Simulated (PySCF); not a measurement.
Gas-phase reaction: B3O3H3 + 3 H2 → B(OH)3 + B2H6

Method: PySCF energies plus ideal-gas RRHO corrections (1 bar). † marks an energy on the PBE0/def2-TZVP geometry and frequencies; other levels use their own. MP2 and CCSD(T) freeze the core. All species are closed-shell singlets. MP2 isn't extrapolated to the basis-set limit; its ΔH°(298 K) is 225.3 kJ in def2-SVP and 197.2 kJ in def2-TZVPP. CCSD(T) isn't extrapolated to the basis-set limit; its ΔH°(298 K) is 221.0 kJ in def2-SVP and 193.8 kJ in def2-TZVPP. The harmonic model lacks anharmonicity and excited electronic states, which grow with temperature; levels with a mode under 35 cm⁻¹ are left out. Internal rotation in B(OH)3 is treated as a harmonic vibration of one conformer, which makes the entropy rough.

```
level               ΔE electronic, kJ  ΔH°(298 K), kJ  ΔS°(298 K), J/K  ΔG°(800 K), kJ
------------------  -----------------  --------------  ---------------  --------------
CCSD(T)/def2-SVP†                 166             221             -176             370
HF/def2-TZVP†                     200             255             -176             404
MP2/def2-SVP†                     170             225             -176             375
PBE/def2-SVP                      137             188             -174             336
PBE/def2-TZVP†                    116             171             -176             320
PBE0/def2-QZVP†                   103             158             -176             307
PBE0/def2-SVP†                    123             178             -176             328
PBE0/def2-TZVP                    112             167             -176             317
LDA/def2-TZVP†                     76             131             -176             281
ωB97M-V/def2-TZVP†                147             202             -176             351
```
ΔH° is lowest at LDA/def2-TZVP† and highest at HF/def2-TZVP†. No reference value is set beside these.
